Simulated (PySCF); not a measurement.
Gas-phase reaction: 2 GaCl3 + 3 I2 → 2 GaI3 + 3 Cl2

Method: PySCF energies plus ideal-gas RRHO corrections (1 bar). † marks an energy on the PBE0/def2-TZVP geometry and frequencies. CCSD(T) freezes the core. All species are closed-shell singlets. B3LYP is the form with VWN-RPA correlation. I: scalar-relativistic def2 core potential, no spin-orbit coupling. Ga: all electrons, no relativistic terms. CCSD(T) isn't extrapolated to the basis-set limit.

BLYP/def2-TZVP† gives ΔH°(298 K) = 410 kJ.

### Question
What do B3LYP/def2-TZVP†, ωB97M-V/def2-TZVP†, CCSD(T)/def2-TZVPP† give?

### Answer
B3LYP/def2-TZVP†: 425 kJ; ωB97M-V/def2-TZVP†: 423 kJ; CCSD(T)/def2-TZVPP†: 408 kJ. For scale, ΔH°(298 K) is 410 kJ at this level, 423 kJ at ωB97M-V/def2-TZVP†, and runs from 359 to 482 kJ over the 18 levels computed.
